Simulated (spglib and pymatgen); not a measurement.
# GdH₃O₃ structure problem

A powder of GdH₃O₃ is hexagonal.

Simulated powder pattern, Cu Kα1, λ = 1.54056 Å (kinematic, ideal powder, no thermal factors, no anomalous dispersion; the 18 strongest lines at most, above 1 %, up to 2θ = 90°):

```tsv
2θ (°)	I/Imax (%)
16.18	96
28.22	71
29.63	100
32.70	17
41.38	70
43.73	13
49.95	25
50.54	11
50.84	63
53.42	8.8
58.36	11
58.89	20
66.81	20
73.80	15
80.33	11
80.79	8.9
81.02	18
88.77	7.4
```

### Question
Index the lines and give the lattice centring and cell parameters.

### Answer
Centring P, a = b = 6.319 Å, c = 3.609 Å, α = β = 90.00°, γ = 120.00°. Lines: 16.18° (1 0 -1 0), 28.22° (1 1 -2 0), 29.63° (1 0 -1 1), 32.70° (2 0 -2 0), 41.38° (2 0 -2 1), 43.73° (2 1 -3 0)+(1 2 -3 0), 49.95° (3 0 -3 0), 50.54° (0002), 50.84° (2 1 -3 1)+(1 2 -3 1), 53.42° (1 0 -1 2), 58.36° (2 2 -4 0), 58.89° (1 1 -2 2), 66.81° (1 3 -4 1)+(3 1 -4 1), 73.80° (3 0 -3 2), 80.33° (4 1 -5 0)+(1 4 -5 0), 80.79° (2 2 -4 2), 81.02° (2 3 -5 1)+(3 2 -5 1), 88.77° (2 0 -2 3). The structure behind the pattern has space group P6₃/m (No. 176); the lines alone need not fix it.

The structure is the DFT-relaxed one (GGA, GGA+U or r2SCAN) of Materials Project entry mp-24073. Worked out with spglib and pymatgen to 0.01 Å.
